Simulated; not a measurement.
## Input and output of a self-consistent single point for BIr2 (P1, 6 atoms in the cell) (unnamed code)

Computed with PBE (plane waves, PAW; the unnamed code).

This input was run:

Input for the unnamed code:
```yaml
# BIr2
crystal:
  lattice:
    - [3.88712000, 0.00000000, 0.00000000]
    - [0.00000000, 3.88712000, 0.00000000]
    - [0.00000000, 0.00000000, 5.93114600]
  atoms:
    - { symbol: Ir, position: [-0.01879200, 0.03094900, -0.01919700] }
    - { symbol: Ir, position: [0.49215500, 0.49584900, 0.01751300] }
    - { symbol: Ir, position: [0.48921800, 0.00292600, 0.27503700] }
    - { symbol: Ir, position: [0.00796200, 0.50555700, 0.72070400] }
    - { symbol: B, position: [0.51250200, -0.02540800, 0.71053100] }
    - { symbol: B, position: [0.01695600, 0.49012700, 0.29541200] }
kpoints:
  mp_grid: { grid: [8, 8, 5] }
hamiltonian:
  xc: pbe
  pseudopotentials: { kind: paw }
scf:
  occupations: { method: cold, width: 0.05 }
output:
  forces: true
  eigenvalues: true
  stress: true
```

Log, with long lists cut:

```
WARN basis.ecutwfc = 420 eV, the default
WARN dft: RAYON_NUM_THREADS=1 ignored (pool sized by the plan → 1); use --threads N
Pseudopotentials: kind: paw
Pseudopotential: Ir, paw, valence charge 17
Pseudopotential: B, paw, valence charge 3
Crystal: 6 atoms, lattice volume = 89.618 Å³
Basis set: ecut = 420 eV, 1771 PW (Γ), exchange–correlation on 54×54×80 points (8 copies of the dense FFT grid, shifted against one another)
Bands: 45, of which v1, the nominal top of the filled ones, is band 37 counted from 1 (36 counted from 0)
Symmetry: 1 space group operations
Space group: P1 (ITA 1), of the structure as read, at distance tolerance 4.5e-5 Å
k-points: 162 of 320 (time reversal used)
Initial density: superposition of atomic densities (neutral atoms: chi_scale 0, normalization atom), corrected by the library's trained network
Initial wavefunctions: pseudopotential atomic-orbital guess
Eigensolver: davidson
Functional: x = pbe(κ = 0.804, μ = 0.2195149727645171), c = pbe(β = 0.06672455060314922)
SCF iter   1: F=—  HF=-48046.596988 eV  |F-HF|=—  |Δ(HF+E_count)|=         —  Δρ=9.83e-3  dr2=3.60e-2  ethr=1.77e-3  ⟨swp⟩=6.0  Hψ=25887  notcnv=0  defer=29
all-band conjugate gradients solve this SCF's bands
preconditioner: auto → Kerker (q_TF=auto, 2.643 Å⁻¹)
SCF iter   2: F=—  HF=-48046.597449 eV  |F-HF|=—  |Δ(HF+E_count)|=   4.60e-4  S|Δr|=    0.00e0  Δρ=5.32e-3  dr2=1.29e-2  ethr=4.86e-5  ⟨swp⟩=1.9  Hψ=8989  notcnv=0  defer=46
SCF iter   3: F=—  HF=-48046.597606 eV  |F-HF|=—  |Δ(HF+E_count)|=   1.58e-4  S|Δr|=    0.00e0  Δρ=6.39e-4  dr2=7.32e-4  ethr=1.75e-5  ⟨swp⟩=2.5  Hψ=10680  notcnv=0  defer=46
SCF iter   4: F=—  HF=-48046.597568 eV  |F-HF|=—  |Δ(HF+E_count)|=   3.86e-5  S|Δr|=    0.00e0  Δρ=1.91e-4  dr2=8.13e-5  ethr=9.90e-7  ⟨swp⟩=2.0  Hψ=9277  notcnv=0  defer=46
SCF iter   5: F=—  HF=-48046.597561 eV  |F-HF|=—  |Δ(HF+E_count)|=   6.84e-6  S|Δr|=    0.00e0  Δρ=7.37e-5  dr2=1.15e-5  ethr=1.10e-7  ⟨swp⟩=2.4  Hψ=9747  notcnv=0  defer=46
SCF iter   6: F=—  HF=-48046.597562 eV  |F-HF|=—  |Δ(HF+E_count)|=   1.21e-6  S|Δr|=    0.00e0  Δρ=1.96e-5  dr2=4.51e-7  ethr=1.56e-8  ⟨swp⟩=2.0  Hψ=10027  notcnv=0  defer=46
SCF iter   7: F=-48046.597562 eV  HF=-48046.597562 eV  |F-HF|=3.03e-9  |Δ(HF+E_count)|=   1.28e-7  S|Δr|=    0.00e0  Δρ=4.67e-6  dr2=2.00e-8  ethr=1.35e-10  ⟨swp⟩=8.3  Hψ=25981  notcnv=0
SCF 1 converged in 7 iterations: F = -48046.597562 eV  dr2 = 2.00e-8
SCF converged after 7 iterations
Stability not checked (fill_not_monotonic)
Free energy (F): -48046.597562 eV
Harris-Foulkes:  -48046.597562 eV  (|F-HF|=3.03e-9)
Internal energy: -48046.596873 eV  (E = F + TS)
E sigma→0 (E₀):  -48046.597333 eV
Entropy (-TS):   -0.000689 eV (-0.115 meV/atom)
Fermi energy:    17.070535 eV
--- Per-component energies (eV) ---
  E_band       = -834.534587
  E_kinetic    = 2564.642119
  E_local      = -7682.089300  (includes V_loc(G=0)·N_el)
  E_nonlocal   = 317.507711
  E_hartree    = 3080.873581
  E_xc         = -1125.566925
  E_vxc        = -1262.630525  (∫ρ·V_xc dr)
  E_paw        = -37051.099855  (= ΣΔE_a)
  E_vpaw       = -933.708758  (= ΣTr[D̂ρ^β])
  E_aug_tail   = 0.000250  (compensation charges beyond the density's cutoff)
  E_ewald      = -8150.864455
  E_smearing   = -0.000689  (= −TS)
  E_closure    = -0.000000  (closes the sum)
  Σ components = -48046.597562   (vs F -48046.597562, Δ=0.00e0)
--- Forces (eV/Å), atoms counted from 1 ---
  atom   1  Ir    -0.09208993    -1.61634362     0.50405005
  atom   2  Ir     0.11508708     1.06877532    -0.51435862
  atom   3  Ir    -0.29659649    -0.53969210     5.37262471
  atom   4  Ir    -0.15504351     1.60090588    -5.40099871
  atom   5  B      0.08011057    -0.36276098     0.11601188
  atom   6  B      0.34852530    -0.15088378    -0.07732445
  max |Σ_I F_I| component: 6.98e-6 eV/Å
--- Stress (GPa, compression-positive) ---
      -17.783853      -0.390060       0.596176
       -0.390060      -1.132308      -5.667795
        0.596176      -5.667794     -13.332572
  P = ⅓ Tr σ = -10.7496 GPa (-107.496 kbar)
  The stress holds the Pulay correction. Without it, at fixed plane waves, as pw.x and ABINIT print it: P = -10.8434 GPa
--- Band table (eV; the first three rows and the last of 162) ---
  k-point 0: bands = ["-75.8664", "-75.8212", "-75.2413", "-75.2112", "-33.1027", "-32.9436", "-32.8985", "-32.7272", "-32.6908", "-32.5268", "-32.1668", "-32.0899", "-32.0735", "-32.0436", "-31.9895", "-31.9537", "6.2132", "8.6438", "10.2266", [...]
  k-point 1: bands = ["-75.8664", "-75.8212", "-75.2413", "-75.2112", "-33.1026", "-32.9437", "-32.8985", "-32.7273", "-32.6908", "-32.5268", "-32.1650", "-32.0898", "-32.0736", "-32.0453", "-31.9901", "-31.9530", "6.3522", "8.6199", "9.9610", [...]
  k-point 2: bands = ["-75.8664", "-75.8212", "-75.2413", "-75.2111", "-33.1024", "-32.9439", "-32.8985", "-32.7274", "-32.6908", "-32.5268", "-32.1621", "-32.0896", "-32.0738", "-32.0481", "-31.9912", "-31.9520", "6.6503", "8.4023", "9.6578", [...]
  k-point 161: bands = ["-75.8452", "-75.8369", "-75.2436", "-75.2141", "-33.1049", "-33.0874", "-32.8720", "-32.8650", "-32.5372", "-32.5257", "-32.1311", "-32.1181", "-32.0567", "-32.0273", "-31.9610", "-31.9436", "8.8403", "8.9085", "9.9298", [...]
```

The run converged in 7 iterations.

The starting cell was generated: these elements placed on a structure prototype, without a prior relaxation; it need not be a known phase or ordering of this composition. Its atoms were displaced at random. Spin-orbit coupling is off. Spin polarisation is off. With a pressure of about -11 GPa the cell is away from its equilibrium volume at this level. Forces in this geometry exceed 1 eV/Å. The unnamed code's pressure includes its estimate of the finite-basis (Pulay) stress.

Cost on one core of a shared machine: roughly 30 s.
